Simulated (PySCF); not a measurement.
Gas-phase reaction: 4 SiHCl₂ + SiH₄ → 5 SiHCl + 3 HCl

Computed with PySCF and rigid-rotor harmonic-oscillator thermochemistry at 1 bar. † marks an energy on the PBE0/def2-TZVP geometry and frequencies; other levels use their own. Open shells (unrestricted): SiHCl₂ (multiplicity 2); the rest are closed-shell singlets. SiHCl₂, SiHCl: computed as isolated molecules; such fragments, hydroxides, amides, oligomers or adducts are transient or little studied in the gas.

BLYP/def2-TZVP† gives ΔH°(298 K) = 514 kJ.

**Question.** What do PBE0/def2-SVP†, ωB97X-V/def2-TZVP†, PBE0/def2-TZVP give?

**Answer.** PBE0/def2-SVP†: 644 kJ; ωB97X-V/def2-TZVP†: 636 kJ; PBE0/def2-TZVP: 659 kJ. For scale, ΔH°(298 K) is 514 kJ at this level, 552 kJ at ωB97M-V/def2-TZVP†, and runs from 501 to 736 kJ over the 20 levels computed.
